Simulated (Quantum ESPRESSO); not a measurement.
```
CELL_PARAMETERS angstrom
      4.83699     0.00000     0.00000
      0.00000     4.22712     0.00000
      0.00000     0.00000     4.22712
ATOMIC_POSITIONS crystal
  K  0.00000 0.00000 0.00000
  Zn 0.50000 0.50000 0.50000
  Cl 0.00000 0.50000 0.50000
  F  0.50000 0.00000 0.50000
  F  0.50000 0.50000 0.00000
```
The cell was made here from a computed Materials Project entry: one of 3 F replaced by Cl, cell and atoms relaxed (PBE without dispersion, pw.x of a modified build of Quantum ESPRESSO, symmetry kept). The parent is KZnF3 in Pm-3m; whether this form has been observed was not checked. The swapped cell is a model, not a known phase. Stability against distortions was not tested.

A lattice sum over point charges, one formal value an element (K +1, Zn +2, F -1, Cl -1), with no Sternheimer factor, costs far less than a self-consistent run. Taken along the main axis of each site's self-consistent tensor, it gives:

```
site            V along that axis, point charges (a.u.)
--------------  ---------------------------------------
K (atom 1)                                        0.002
Zn (atom 2)                                       0.021
Cl (atom 3)                                       0.042
F (atoms 4, 5)                                    0.092
```

How do the values of a PBE PAW density (pw.x of Quantum ESPRESSO, JTH datasets) with the all-electron reconstruction of Petrilli and co-workers compare?


```csv
site,"Vzz, PAW (a.u.)",PAW over point charges
K,0.133,–
Zn,0.127,6.0
Cl,1.332,32
F,1.214,13
```
  Cores are frozen. Against all-electron runs on small test molecules, this scheme's |Vzz| missed by +10 % on K, +4 % on Zn, −3 to −9 % on Cl, −6 to +4 % (−29 % in KF) on F.
